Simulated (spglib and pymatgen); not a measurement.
## MgSe₂: one structure

Consider the following.

```
CELL_PARAMETERS angstrom
      6.46000     0.00000     0.00000
      0.00000     6.46000     0.00000
      0.00000     0.00000     6.46000
ATOMIC_POSITIONS crystal
  Mg 0.50000 0.50000 0.00000
  Mg 0.00000 0.50000 0.50000
  Mg 0.00000 0.00000 0.00000
  Mg 0.50000 0.00000 0.50000
  Se 0.10620 0.89380 0.39380
  Se 0.89380 0.10620 0.60620
  Se 0.39380 0.10620 0.89380
  Se 0.60620 0.89380 0.10620
  Se 0.60620 0.60620 0.60620
  Se 0.39380 0.39380 0.39380
  Se 0.89380 0.39380 0.10620
  Se 0.10620 0.60620 0.89380
```

Task: Reduce this cell to its standard setting and name the space group.

Result: Cubic, point group m-3, Pearson symbol cP12; the primitive cell holds 12 atoms. Sites, in one of the equivalent choices of origin:

Space group Pa-3 (No. 205); a = 6.4600 Å, b = 6.4600 Å, c = 6.4600 Å, α = 90.00°, β = 90.00°, γ = 90.00°

```json
[
 {"atom": "Mg", "site": "4a", "symmetry": ".-3.", "x": "0.0000", "y": "0.0000", "z": "0.0000"},
 {"atom": "Se", "site": "8c", "symmetry": ".3.", "x": "0.3938", "y": "0.3938", "z": "0.3938"}
]
```

The structure is the DFT-relaxed one (GGA, GGA+U or r2SCAN) of Materials Project entry mp-1103590. (spglib and pymatgen; tolerance 0.01 Å.)
